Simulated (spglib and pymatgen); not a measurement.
Tb3(CuGe)4 in Immm

```cif
data_Cu8Ge8Tb6
_chemical_formula_sum 'Tb6 Cu8 Ge8'
_space_group_name_H-M_alt 'Immm'
_space_group_IT_number 71
_space_group_name_Hall '-I 2 2'
_cell_length_a 4.19258
_cell_length_b 6.61358
_cell_length_c 13.88757
_cell_angle_alpha 90.000
_cell_angle_beta 90.000
_cell_angle_gamma 90.000
loop_
_atom_site_label
_atom_site_type_symbol
_atom_site_symmetry_multiplicity
_atom_site_Wyckoff_symbol
_atom_site_fract_x
_atom_site_fract_y
_atom_site_fract_z
_atom_site_occupancy
Tb1 Tb 4 i 0.00000 0.00000 0.13125 1
Tb2 Tb 2 d 0.00000 0.50000 0.00000 1
Cu1 Cu 8 l 0.00000 0.18868 0.33155 1
Ge1 Ge 4 j 0.00000 0.50000 0.21668 1
Ge2 Ge 4 h 0.50000 0.19064 0.00000 1
```

**Question.** Decompose the zone-centre vibrations into irreducible representations and say which are IR or Raman active.

**Answer.** Point group mmm, 11 atoms in the primitive cell, 33 modes. Γ = 5Ag + 2B1g + 3B2g + 5B3g + Au + 6B1u + 6B2u + 5B3u. Acoustic: B1u + B2u + B3u. IR active: 5B1u + 5B2u + 4B3u. Raman active: 5Ag + 2B1g + 3B2g + 5B3g. Silent: Au. (Labels as in phonopy's character tables, standard setting.)

Structure: Materials Project mp-3852, relaxed with DFT. By spglib and pymatgen, symprec 0.01 Å.
